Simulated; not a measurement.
C$_{4}$H$_{16}$CuN$_{4}$, charge +2, doublet (typed; the unrestricted solution is spin-contaminated), at a GFN2-xTB geometry (such geometries of metal compounds can be far from the true shape). Base run: HF/STO-3G.

Input for the program:
Input for the program:
```yaml
crystal:
  periodic: [false, false, false]
  atoms:
    - {symbol: Cu, position_ang: [0.00000000, -0.00000000, -0.00000000]}
    - {symbol: C, position_ang: [0.50924227, 2.82251707, 0.31848481]}
    - {symbol: C, position_ang: [1.75678233, 2.26313967, -0.34536581]}
    - {symbol: N, position_ang: [1.88318899, 0.85075420, 0.06750223]}
    - {symbol: N, position_ang: [-0.62703332, 1.96844581, -0.08240354]}
    - {symbol: H, position_ang: [0.35017150, 3.86557784, 0.02853921]}
    - {symbol: H, position_ang: [0.60718824, 2.78206317, 1.40574021]}
    - {symbol: H, position_ang: [2.63982099, 2.84488570, -0.06400837]}
    - {symbol: H, position_ang: [1.65693386, 2.29932378, -1.43259865]}
    - {symbol: H, position_ang: [2.19234726, 0.81236032, 1.04071425]}
    - {symbol: H, position_ang: [2.60239690, 0.39202038, -0.49142067]}
    - {symbol: H, position_ang: [-0.86614233, 2.16405180, -1.05644653]}
    - {symbol: H, position_ang: [-1.44685370, 2.20137426, 0.47771289]}
    - {symbol: C, position_ang: [-1.75573471, -2.26714323, -0.32375933]}
    - {symbol: C, position_ang: [-0.51028989, -2.81851352, 0.35064033]}
    - {symbol: N, position_ang: [0.62725138, -1.96927918, -0.05687932]}
    - {symbol: N, position_ang: [-1.88340706, -0.84992084, 0.07178062]}
    - {symbol: H, position_ang: [-2.63966092, -2.84549740, -0.03822717]}
    - {symbol: H, position_ang: [-1.65248308, -2.31633277, -1.41016337]}
    - {symbol: H, position_ang: [-0.35033156, -3.86496613, 0.07369633]}
    - {symbol: H, position_ang: [-0.61163902, -2.76505418, 1.43702180]}
    - {symbol: H, position_ang: [0.86940547, -2.17652214, -1.02775847]}
    - {symbol: H, position_ang: [1.44530955, -2.19547320, 0.50854851]}
    - {symbol: H, position_ang: [-2.19561041, -0.79988998, 1.04349074]}
    - {symbol: H, position_ang: [-2.60085275, -0.39792144, -0.49484073]}
basis:
  gaussian:
    orbitals: STO-3G
hamiltonian:
  xc: hf
total_charge: 2
magnetization: {spin_polarized: true, initial_magnetization: 1}
```

The base run was repeated with changes; each row names its change, and settings that it needs were set with it.

```json
[
 {"change": "base", "ΔE vs base (mEh)": "0.000", "outcome": "converged"},
 {"change": "forces = on", "ΔE vs base (mEh)": "0.000", "outcome": "converged"},
 {"change": "fitting.mean_field = cc-pVTZ-JKFIT", "ΔE vs base (mEh)": "-", "outcome": "input refused"},
 {"change": "lower_state_search = full", "ΔE vs base (mEh)": "0.000", "outcome": "converged"},
 {"change": "point_charge = charge:0.5 position_ang:-2.0899, 5.6646, 3.3015", "ΔE vs base (mEh)": "77.111", "outcome": "converged"},
 {"change": "lower_state_search = off", "ΔE vs base (mEh)": "10.207", "outcome": "another SCF solution"},
 {"change": "lower_state_search = light", "ΔE vs base (mEh)": "0.000", "outcome": "converged"},
 {"change": "accuracy = high", "ΔE vs base (mEh)": "-0.147", "outcome": "converged"},
 {"change": "fitting.mean_field = def2-universal-JKFIT", "ΔE vs base (mEh)": "-0.482", "outcome": "converged"},
 {"change": "point_charge = charge:-1.0 position_ang:3.2436, 1.6829, -5.8311", "ΔE vs base (mEh)": "-148.6", "outcome": "converged"},
 {"change": "nuclear_model = gaussian", "ΔE vs base (mEh)": "3.623", "outcome": "converged"}
]
```

A guess, shift, damping, solver or small numerical setting can't move a converged solution much, so rows marked as another SCF solution ended in a different state.

The program warned in this series: the state or the total is in doubt.

- fitting.mean_field = cc-pVTZ-JKFIT: ended with `Error: cc-pvtz-jkfit.bse: the basis set cc-pVTZ-JKFIT has no functions for Cu`
